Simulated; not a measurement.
Breaking a bond: C₂H₆, SMILES CC, singlet. The C1–C5 bond (C1 also carries H, H, H; C5 carries H, H, H) is varied alone, starting from the PBE0/def2-TZVP optimised geometry.

- RKS-PBE = restricted PBE/cc-pVTZ
- UKS-PBE = unrestricted PBE/cc-pVTZ
- UKS-CAM-B3LYP = unnamed code with unrestricted CAM-B3LYP/cc-pVTZ
- MRCISD+Q = FIC MRCISD+Q on CASSCF(2,2)/cc-pVTZ, frozen core

Energies relative to the lowest point of each curve near equilibrium, in mEh; the last columns give the difference from MRCISD+Q:

```
R / Å  RKS-PBE  UKS-PBE  UKS-CAM-B3LYP  MRCISD+Q  RKS-PBE − MRCISD+Q  UKS-PBE − MRCISD+Q  UKS-CAM-B3LYP − MRCISD+Q
-----  -------  -------  -------------  --------  ------------------  ------------------  ------------------------
1.20     100.0    100.0           98.6     104.1                -4.2                -4.2                      -5.6
1.31      35.6     35.6           34.3      37.0                -1.4                -1.4                      -2.7
1.35      22.0     22.0           20.9      22.8                -0.8                -0.8                      -2.0
1.41       8.7      8.7            7.9       8.9                -0.2                -0.2                      -1.1
1.46       2.7      2.7            2.2       2.7                 0.0                 0.0                      -0.5
1.52       0.0      0.0            0.0       0.0                 0.0                 0.0                       0.0
1.55       0.2      0.2            0.4       0.2                -0.1                -0.1                       0.2
1.58       1.1      1.1            1.7       1.3                -0.2                -0.2                       0.4
1.65       5.9      5.9            7.2       6.4                -0.6                -0.6                       0.8
1.74      15.6     15.6           18.0      16.8                -1.2                -1.2                       1.2
1.88      35.2     35.2           39.5      37.6                -2.3                -2.3                       1.9
2.06      63.1     63.1           70.0      66.5                -3.4                -3.4                       3.5
2.29      97.3     97.3          107.9     100.8                -3.5                -3.5                       7.1
2.50     124.5    124.5          138.2     126.3                -1.8                -1.8                      11.9
2.74     150.2    150.2          158.9     147.6                 2.6                 2.6                      11.2
3.05     175.7    169.1          171.1     164.4                11.3                 4.8                       6.8
3.37     194.4    177.2          176.5     172.9                21.5                 4.3                       3.6
3.67     206.7    180.5          178.6     176.5                30.2                 4.0                       2.1
4.09     218.0    182.3          179.8     178.4                39.6                 3.9                       1.4
4.57     225.6    183.0          180.3     179.0                46.6                 4.0                       1.2
5.39     231.7    183.3          180.4     179.2                52.4                 4.1                       1.2
```

RKS-PBE is furthest from MRCISD+Q at 5.39 (52.4 mEh, above); its mean absolute difference over the points is 10.7 mEh.

UKS-PBE is furthest from MRCISD+Q at 3.05 (4.8 mEh, above); its mean absolute difference over the points is 2.3 mEh.

UKS-CAM-B3LYP is furthest from MRCISD+Q at 2.50 (11.9 mEh, above); its mean absolute difference over the points is 3.2 mEh.

The restricted form behind RKS-PBE keeps the bonding electrons paired and can't separate into open-shell fragments. The unrestricted determinant behind UKS-PBE is spin-contaminated at 2.74 to 5.39 Å (<S²> up to 1.0, against 0.00 for a pure singlet). The unrestricted determinant behind UKS-CAM-B3LYP is spin-contaminated at 2.50 to 5.39 Å (<S²> up to 1.0, against 0.00 for a pure singlet).
